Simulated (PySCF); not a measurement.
Gas-phase reaction: 2 SiH₂ + H₂ + SiCl₃ = 3 SiH₂Cl

Method: PySCF energies plus ideal-gas RRHO corrections (1 bar). † marks an energy on the PBE0/def2-TZVP geometry and frequencies; other levels use their own. CCSD(T) freezes the core. 6-31G* has spherical d functions here. Open shells (unrestricted): SiCl₃ (multiplicity 2), SiH₂Cl (multiplicity 2); the rest are closed-shell singlets. B3LYP is the form with VWN-RPA correlation. SiH₂Cl: computed as isolated molecules; such fragments, hydroxides, amides, oligomers or adducts are transient or little studied in the gas. CCSD(T) isn't extrapolated to the basis-set limit.

B3LYP/6-31G* gives ΔH°(298 K) = -142 kJ.

### Question
What do M06-2X/def2-TZVP†, HF/def2-TZVP†, CCSD(T)/def2-TZVPP† give?

### Answer
M06-2X/def2-TZVP†: -143 kJ; HF/def2-TZVP†: -218 kJ; CCSD(T)/def2-TZVPP†: -130 kJ. For scale, ΔH°(298 K) is -142 kJ at this level, -117 kJ at ωB97M-V/def2-TZVP†, and runs from -218 to -117 kJ over the 20 levels computed († marks an energy on the PBE0/def2-TZVP geometry).
